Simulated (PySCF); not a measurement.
Gas-phase reaction: 2 CrO₂Cl₂ + 2 ClO ⇌ 2 CrO₃ + 3 Cl₂

Energies from PySCF, thermal terms from the rigid-rotor harmonic-oscillator model, ideal gas at 1 bar. † marks an energy on the PBE0/def2-TZVP geometry and frequencies. Open shells (unrestricted): ClO (multiplicity 2); the rest are closed-shell singlets. Spin-orbit splitting is ignored; it lowers the true energy and changes the entropy of ClO. Strong static correlation: CrO₃.

r2SCAN/def2-TZVP† gives ΔH°(298 K) = 317 kJ.

### Question
What do PBE0/def2-SVP†, BLYP/def2-TZVP†, LDA/def2-TZVP† give?

### Answer
PBE0/def2-SVP†: 274 kJ; BLYP/def2-TZVP†: 243 kJ; LDA/def2-TZVP†: 285 kJ. For scale, ΔH°(298 K) is 317 kJ at this level, 246 kJ at ωB97M-V/def2-TZVP†, and runs from 243 to 472 kJ over the 14 levels computed.
